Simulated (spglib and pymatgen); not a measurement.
An unreduced description of a crystal follows.

```
CELL_PARAMETERS angstrom
      3.76067    -2.35154     4.35725
      6.55942    -5.85301    -8.82009
     -2.88246    18.13618     3.40351
ATOMIC_POSITIONS crystal
  Sb 0.80554 0.42925 0.02914
  Sb 0.97824 0.02805 0.78600
  Sb 0.96360 0.34417 0.68720
  Sb 0.56240 0.02805 0.28600
  Sb 0.13630 0.94297 0.44406
  Sb 0.22138 0.42925 0.52914
  Sb 0.72046 0.94297 0.94406
  Sb 0.37944 0.34417 0.18720
  Y  0.77753 0.29447 0.31059
  Y  0.39918 0.29731 0.62924
  Y  0.51899 0.88021 0.57093
  Y  0.54266 0.07491 0.84396
  Y  0.28798 0.36019 0.01804
  Y  0.16431 0.07775 0.16261
  Y  0.04443 0.71155 0.59637
  Y  0.70393 0.72573 0.20223
  Y  0.11695 0.71155 0.09637
  Y  0.35033 0.49201 0.40227
  Y  0.59151 0.88021 0.07093
  Y  0.81229 0.29447 0.81059
  Y  0.22510 0.01203 0.95516
  Y  0.82489 0.66067 0.37683
  Y  0.89741 0.66067 0.87683
  Y  0.42285 0.49201 0.90227
  Y  0.11390 0.07491 0.34396
  Y  0.71674 0.36019 0.51804
  Y  0.82794 0.29731 0.12924
  Y  0.66917 0.72573 0.70223
  Y  0.65386 0.01203 0.45516
  Y  0.27267 0.64649 0.77097
  Y  0.12955 0.07775 0.66261
  Y  0.23791 0.64649 0.27097
```

Task: Reduce this cell to its standard setting and name the space group.

Result: Tetragonal, point group 4/m, Pearson symbol tP32; the primitive cell holds 32 atoms. Sites, in one of the equivalent choices of origin:

Space group P4₂/n, origin choice 1 (No. 86); a = b = 12.4530 Å, c = 6.2176 Å, α = β = γ = 90.00°

| atom | site | symmetry | x | y | z |
|---|---|---|---|---|---|
| Y | 8g | 1 | 0.0843 | 0.6098 | 0.0363 |
| Y | 8g | 1 | 0.2156 | 0.3240 | 0.0174 |
| Y | 8g | 1 | 0.0314 | 0.1426 | 0.7856 |
| Sb | 8g | 1 | 0.0425 | 0.2006 | 0.2921 |

The structure is the DFT-relaxed one (GGA, GGA+U or r2SCAN) of Materials Project entry mp-1196393. Worked out with spglib and pymatgen to 0.01 Å.
